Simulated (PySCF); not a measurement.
Gas-phase reaction: 2 SiO2 + 4 H2O2 = 2 H3SiOH + 5 O2

Computed with PySCF and rigid-rotor harmonic-oscillator thermochemistry at 1 bar. S°(298 K) at PBE0/def2-TZVP differs from the NASA 1993 table for H2O2 (-8 J/mol/K); whether the harmonic model or the table's entry is off was not settled. † marks an energy on the PBE0/def2-TZVP geometry and frequencies; other levels use their own. MP2 and CCSD(T) freeze the core. Open shells (unrestricted): O2 (multiplicity 3); the rest are closed-shell singlets. No R ln 2 is added for the mirror-image form of H2O2. H3SiOH: computed as isolated molecules; such fragments, hydroxides, amides, oligomers or adducts are transient or little studied in the gas. MP2 isn't extrapolated to the basis-set limit; its ΔH°(298 K) is 311.1 kJ in def2-SVP and 559.3 kJ in def2-TZVPP. CCSD(T) isn't extrapolated to the basis-set limit; its ΔH°(298 K) is 260.2 kJ in def2-SVP and 464.0 kJ in def2-TZVPP. The harmonic model lacks anharmonicity and excited electronic states, which grow with temperature; levels with a mode under 35 cm⁻¹ are left out. Internal rotation in H2O2, H3SiOH is treated as a harmonic vibration of one conformer, which makes the entropy rough. Warning, large T1 diagnostic: SiO2 (CCSD(T)/def2-TZVPP†).

```json
[
 {"level": "BLYP/def2-TZVP†", "ΔE electronic, kJ": "471", "ΔH°(298 K), kJ": "407", "ΔS°(298 K), J/K": "170", "ΔG°(600 K), kJ": "304"},
 {"level": "CCSD(T)/def2-TZVPP†", "ΔE electronic, kJ": "528", "ΔH°(298 K), kJ": "464", "ΔS°(298 K), J/K": "170", "ΔG°(600 K), kJ": "361"},
 {"level": "MP2/def2-TZVPP†", "ΔE electronic, kJ": "623", "ΔH°(298 K), kJ": "559", "ΔS°(298 K), J/K": "170", "ΔG°(600 K), kJ": "456"},
 {"level": "PBE/def2-SVP", "ΔE electronic, kJ": "305", "ΔH°(298 K), kJ": "248", "ΔS°(298 K), J/K": "161", "ΔG°(600 K), kJ": "151"},
 {"level": "PBE/def2-TZVP†", "ΔE electronic, kJ": "458", "ΔH°(298 K), kJ": "394", "ΔS°(298 K), J/K": "170", "ΔG°(600 K), kJ": "291"},
 {"level": "LDA/def2-TZVP†", "ΔE electronic, kJ": "615", "ΔH°(298 K), kJ": "551", "ΔS°(298 K), J/K": "170", "ΔG°(600 K), kJ": "448"},
 {"level": "ωB97M-V/def2-TZVP†", "ΔE electronic, kJ": "491", "ΔH°(298 K), kJ": "428", "ΔS°(298 K), J/K": "170", "ΔG°(600 K), kJ": "325"}
]
```
ΔH° is lowest at PBE/def2-SVP and highest at MP2/def2-TZVPP†. No reference value is set beside these.
